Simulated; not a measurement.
Input and output of a self-consistent single point for BaCdAsF (P4/nmm, 8 atoms in the cell) (unnamed code).

Level of theory: LDA (PW92), default PAW files made with PBE (plane waves; the unnamed code).

```xyz
8
Lattice="4.3980 0.0000 0.0000 0.0000 4.3980 0.0000 0.0000 0.0000 9.4699" Properties=species:S:1:pos:R:3 pbc="T T T"
Ba     0.0000     2.1990     8.0029
Ba     2.1990     0.0000     1.4671
Cd     2.1990     2.1990     4.7350
Cd     0.0000     0.0000     4.7350
As     0.0000     2.1990     3.0488
As     2.1990     0.0000     6.4212
F      2.1990     2.1990     0.0000
F      0.0000     0.0000     0.0000
```

Reference input (self-consistent single point, DFT, LDA (PW92), plane waves, default PAW files made with PBE): basis.ecutwfc = 420 eV; kpoints.mp_grid.grid = 4 4 2; hamiltonian.xc = lda; hamiltonian.pseudopotentials = {kind: paw} (the program's default PAW files); scf.occupations.method = fixed. This run's input differs from it in these lines:

Input for the unnamed code:
```diff
@@ -21,3 +21,6 @@
   xc: lda
-  pseudopotentials: { kind: paw }
+  pseudopotentials: { kind: paw_fr }
+magnetization:
+  noncollinear: true
+  spin_orbit: false
 scf:
```

Output, abridged:

```
SCF iter   1: F=—  HF=-38970.618194 eV  |F-HF|=—  |Δ(HF+E_count)|=         —  Δρ=3.89e-1  dr2=5.18e2  dr2_m=0.00e0 (ungated)  ethr=3.10e-3  |M|=0.00e0 ∫|m|=0.00e0 μB  |m|>n=0.0e0 m-floor=0.0e0 τ_xc=0.0e0  β_m=0.30  ⟨swp⟩=4.7  Hψ=5021  notcnv=0  defer=209
all-band conjugate gradients solve this SCF's bands
   [... lines left out ...]
SCF iter  12: F=—  HF=-38939.342698 eV  |F-HF|=—  |Δ(HF+E_count)|=   1.21e-7  Δρ=6.33e-6  dr2=1.03e-7  dr2_m=0.00e0 (ungated)  ethr=1.56e-9  |M|=0.00e0 ∫|m|=0.00e0 μB  |m|>n=0.0e0 m-floor=0.0e0 τ_xc=0.0e0  β_m=0.92  ⟨swp⟩=2.0  Hψ=2585  notcnv=0  defer=216
SCF iter  13: F=-38939.342698 eV  HF=-38939.342698 eV  |F-HF|=9.39e-10  |Δ(HF+E_count)|=   2.77e-8  Δρ=1.83e-6  dr2=5.85e-9  dr2_m=0.00e0 (ungated)  ethr=9.62e-11  |M|=0.00e0 ∫|m|=0.00e0 μB  |m|>n=0.0e0 m-floor=0.0e0 τ_xc=0.0e0  ⟨swp⟩=15.0  Hψ=9319  notcnv=0
SCF 1 converged in 13 iterations: F = -38939.342698 eV  dr2 = 5.85e-9
Magnetization: |M| = 0.0000 μB,  M = (+0.0000, +0.0000, +0.0000) μB
Absolute magnetization: 0.0000 μB (∫|m|)
  site 0: m = (+0.0000, +0.0000, +0.0000) μB, |m| = 0.0000 μB  (R = 1.09 Å)
  site 1: m = (+0.0000, +0.0000, +0.0000) μB, |m| = 0.0000 μB  (R = 1.09 Å)
  site 2: m = (+0.0000, +0.0000, +0.0000) μB, |m| = 0.0000 μB  (R = 1.14 Å)
  site 3: m = (+0.0000, +0.0000, +0.0000) μB, |m| = 0.0000 μB  (R = 1.14 Å)
  site 4: m = (+0.0000, +0.0000, +0.0000) μB, |m| = 0.0000 μB  (R = 1.14 Å)
  site 5: m = (+0.0000, +0.0000, +0.0000) μB, |m| = 0.0000 μB  (R = 1.14 Å)
  site 6: m = (+0.0000, +0.0000, +0.0000) μB, |m| = 0.0000 μB  (R = 1.09 Å)
  site 7: m = (+0.0000, +0.0000, +0.0000) μB, |m| = 0.0000 μB  (R = 1.09 Å)
Free energy (F): -38939.342698 eV
   [... lines left out ...]
Fermi energy:    9.908443 eV
   [... lines left out ...]
  atom   8  F     -0.00000000     0.00000000    -0.00000000
--- Stress (GPa, compression-positive) ---
       -3.342950       0.000000       0.000000
        0.000000      -3.342950       0.000000
        0.000000       0.000000      -3.032733
  P = ⅓ Tr σ = -3.2395 GPa (-32.395 kbar)
  The stress holds the Pulay correction. Without it, at fixed plane waves, as pw.x and ABINIT print it: P = -3.4386 GPa
```

The run converged in 13 iterations. Against the reference run the pressure stays at -3.24 GPa, the largest force stays at 0.194 eV/Å and the gap on the mesh stays at 0.801 eV. The full log also holds: “WARN: iter 1: σ=0 fill of 104 bands saw a band overlap (occupied 12.1112 eV > unoccupied 10.9475 eV) — on an unconverged iterate often a transient of an (band_overlap_at_count)”.

The starting cell comes from a database of computed structures (which also holds hypothetical and non-ambient phases and stackings), without a prior relaxation at this level. Its lattice was rescaled by a random factor within 2.5 % of one. With a pressure of about -3 GPa the cell is away from its equilibrium volume at this level. The unnamed code's pressure includes its estimate of the finite-basis (Pulay) stress.

Cost on one core of a shared machine: roughly 90 s.
